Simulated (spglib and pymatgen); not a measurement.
Space group I4/mmm (No. 139); a = 5.254 Å, b = 5.254 Å, c = 10.443 Å, α = 90.00°, β = 90.00°, γ = 90.00°

```csv
atom,site,symmetry,x,y,z
Pr,4d,-4m2,0.0000,0.5000,0.2500
Pr,2b,4/mmm,0.0000,0.0000,0.5000
Pm,2a,4/mmm,0.0000,0.0000,0.0000
```

Question: Do the factor-group analysis of the Γ-point phonons.

Answer: Point group 4/mmm, 4 atoms in the primitive cell, 12 modes. Γ = B1g + Eg + 3A2u + 3Eu. Acoustic: A2u + Eu. IR active: 2A2u + 2Eu. Raman active: B1g + Eg. Silent: none. (Labels as in phonopy's character tables, standard setting.)

Question: Which tensor components does the point group allow?

Answer: 
- Point group = 4/mmm
- Centre of inversion = yes
- Chiral (Sohncke) group = no
- Spontaneous polarisation = forbidden
- Dielectric tensor = 2 independent; non-zero ε11, ε22, ε33
- Piezoelectric tensor = all zero
- Elastic tensor = 6 independent; non-zero C11, C12, C13, C22, C23, C33, C44, C55, C66

(Cartesian frame: a along x, b in the xy plane; Voigt indices.)

The structure is the DFT-relaxed one (GGA, GGA+U or r2SCAN) of Materials Project entry mp-1186635. (spglib and pymatgen; tolerance 0.01 Å.)
